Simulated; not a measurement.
A self-consistent single point of Lu (Fd-3m, 2 atoms in the cell) with the unnamed code

Level of theory: PBE (plane waves, PAW; the unnamed code).

This input was run:

Input for a build of the unnamed code from before 0.2:
```yaml
crystal:
  lattice:
    - [0.00000000, 3.35268700, 3.35268700]
    - [3.35268700, 0.00000000, 3.35268700]
    - [3.35268700, 3.35268700, 0.00000000]
  atoms:
    - { symbol: Lu, position_ang: [5.02903050, 5.02903050, 5.02903050] }
    - { symbol: Lu, position_ang: [3.35268700, 3.35268700, 3.35268700] }
basis:
  ecutwfc: 420.0
kpoints:
  mp_grid: { grid: [7, 7, 7] }
hamiltonian:
  xc: pbe
  pseudopotentials: { kind: paw }
scf:
  occupations: { method: cold, width: 0.05 }
output:
  forces: true
  eigenvalues: true
  stress: true
```

Output, abridged:

```
WARN dft: RAYON_NUM_THREADS=1 ignored (pool sized by the plan → 1); use --threads N
scf.n_bands auto-derived: 31 (N_el = 50.0; filled up to band 25; 30 by the electrons, moments and atoms)
Pseudopotentials: kind: paw
Pseudopotential: Lu, paw, valence charge 25
Crystal: 2 atoms, lattice volume = 75.372 Å³
Basis set: ecut = 420 eV, 1459 PW (Γ), exchange–correlation on 64×64×64 points (8 copies of the dense FFT grid, shifted against one another)
Bands: 31, of which v1, the nominal top of the filled ones, is band 25 counted from 1 (24 counted from 0)
Symmetry: 48 space group operations
Space group: Fd-3m (ITA 227), of the structure as read, at distance tolerance 4.2e-5 Å
k-points: 20 of 343
Initial density: superposition of atomic densities (neutral atoms: chi_scale 0, normalization atom), corrected by the library's trained network
Initial wavefunctions: pseudopotential atomic-orbital guess
Eigensolver: davidson
Functional: x = pbe(κ = 0.804, μ = 0.2195149727645171), c = pbe(β = 0.06672455060314922)
SCF iter   1: F=—  HF=-29460.562278 eV  |F-HF|=—  |Δ(HF+E_count)|=         —  Δρ=2.60e-3  dr2=8.49e-3  ethr=1.77e-3  ⟨swp⟩=5.5  Hψ=2681  notcnv=0
all-band conjugate gradients solve this SCF's bands
preconditioner: auto → LDOS
SCF iter   2: F=—  HF=-29460.562303 eV  |F-HF|=—  |Δ(HF+E_count)|=   2.51e-5  S|Δr|=    0.00e0  Δρ=3.02e-3  dr2=6.30e-3  ethr=1.70e-5  ⟨swp⟩=3.0  Hψ=1934  notcnv=0  defer=29
SCF iter   3: F=—  HF=-29460.556179 eV  |F-HF|=—  |Δ(HF+E_count)|=   6.12e-3  S|Δr|=    0.00e0  Δρ=1.83e-3  dr2=1.99e-3  ethr=1.26e-5  ⟨swp⟩=3.0  Hψ=1573  notcnv=0  defer=29
SCF iter   4: F=—  HF=-29460.555038 eV  |F-HF|=—  |Δ(HF+E_count)|=   1.14e-3  S|Δr|=    0.00e0  Δρ=3.51e-4  dr2=1.37e-4  ethr=3.98e-6  ⟨swp⟩=3.0  Hψ=1716  notcnv=0  defer=25
SCF iter   5: F=—  HF=-29460.555035 eV  |F-HF|=—  |Δ(HF+E_count)|=   3.37e-6  S|Δr|=    0.00e0  Δρ=1.62e-4  dr2=1.17e-5  ethr=2.74e-7  ⟨swp⟩=2.8  Hψ=1081  notcnv=0  defer=25
SCF iter   6: F=—  HF=-29460.555035 eV  |F-HF|=—  |Δ(HF+E_count)|=   2.75e-7  S|Δr|=    0.00e0  Δρ=4.69e-5  dr2=6.51e-7  ethr=2.34e-8  ⟨swp⟩=3.0  Hψ=1442  notcnv=0  defer=25
SCF iter   7: F=-29460.555034 eV  HF=-29460.555034 eV  |F-HF|=2.98e-9  |Δ(HF+E_count)|=   8.68e-7  S|Δr|=    0.00e0  Δρ=8.42e-6  dr2=4.30e-8  ethr=2.00e-10  ⟨swp⟩=13.2  Hψ=4456  notcnv=0
SCF 1 converged in 7 iterations: F = -29460.555034 eV  dr2 = 4.30e-8
SCF converged after 7 iterations
Stability not checked (fill_not_monotonic)
Free energy (F): -29460.555034 eV
Harris-Foulkes:  -29460.555034 eV  (|F-HF|=2.98e-9)
Internal energy: -29460.554636 eV  (E = F + TS)
E sigma→0 (E₀):  -29460.554901 eV
Entropy (-TS):   -0.000398 eV (-0.199 meV/atom)
Fermi energy:    9.677853 eV
Step filling:    the computed levels leave a gap of 0.0005 eV = 0.0 smearing widths
--- Per-component energies (eV) ---
  E_band       = -233.645512
  E_kinetic    = 836.445314
  E_local      = -15665.410074  (includes V_loc(G=0)·N_el)
  E_nonlocal   = 1157.893542
  E_hartree    = 6625.574595
  E_xc         = -433.840971
  E_vxc        = -513.305646  (∫ρ·V_xc dr)
  E_paw        = -14751.197010  (= ΣΔE_a)
  E_vpaw       = 699.570290  (= ΣTr[D̂ρ^β])
  E_aug_tail   = 0.000070  (compensation charges beyond the density's cutoff)
  E_ewald      = -7230.020102
  E_smearing   = -0.000398  (= −TS)
  E_closure    = -0.000000  (closes the sum)
  Σ components = -29460.555034   (vs F -29460.555034, Δ=0.00e0)
--- Forces (eV/Å), atoms counted from 1 ---
  atom   1  Lu    -0.00000000    -0.00000000    -0.00000000
  atom   2  Lu    -0.00000000    -0.00000000    -0.00000000
  max |Σ_I F_I| component: 2.78e-17 eV/Å
--- Stress (GPa, compression-positive) ---
        4.141127      -0.000000      -0.000000
        0.000000       4.141127       0.000000
       -0.000000       0.000000       4.141127
  P = ⅓ Tr σ = 4.1411 GPa (41.411 kbar)
  The stress holds the Pulay correction. Without it, at fixed plane waves, as pw.x and ABINIT print it: P = 4.1081 GPa
--- Band table (eV; the first three rows and the last of 20) ---
  k-point 0: bands = ["-47.1157", "-46.9405", "-18.0589", "-18.0589", "-18.0589", "-17.4412", "-17.4412", "-17.4412", "4.0350", "4.1199", "4.1199", "4.1199", "4.1543", "4.1543", "4.1543", "4.2233", "4.2233", "4.2233", "4.2517", "4.2517", "4.2517", [...]
  k-point 1: bands = ["-47.1093", "-46.9470", "-18.0728", "-18.0728", "-18.0573", "-17.4456", "-17.4266", "-17.4266", "4.0479", "4.1182", "4.1182", "4.1204", "4.1522", "4.1613", "4.1613", "4.2158", "4.2158", "4.2212", "4.2498", "4.2498", "4.2513", [...]
  k-point 2: bands = ["-47.0927", "-46.9638", "-18.1020", "-18.1020", "-18.0543", "-17.4547", "-17.3958", "-17.3958", "4.0695", "4.1203", "4.1203", "4.1217", "4.1461", "4.1674", "4.1674", "4.2050", "4.2050", "4.2140", "4.2432", "4.2432", "4.2503", [...]
  k-point 19: bands = ["-47.0406", "-47.0163", "-18.2057", "-18.1809", "-17.8241", "-17.6919", "-17.3142", "-17.2919", "4.1020", "4.1107", "4.1298", "4.1364", "4.1500", "4.1617", "4.1783", "4.1849", "4.1881", "4.2076", "4.2220", "4.2301", "4.2422", [...]
```

The run converged in 7 iterations.

The starting cell was generated: these elements placed on a structure prototype, without a prior relaxation; it need not be a known phase or ordering of this composition. Spin-orbit coupling is off. With a pressure of about 4 GPa the cell is away from its equilibrium volume at this level. The unnamed code's pressure includes its estimate of the finite-basis (Pulay) stress.
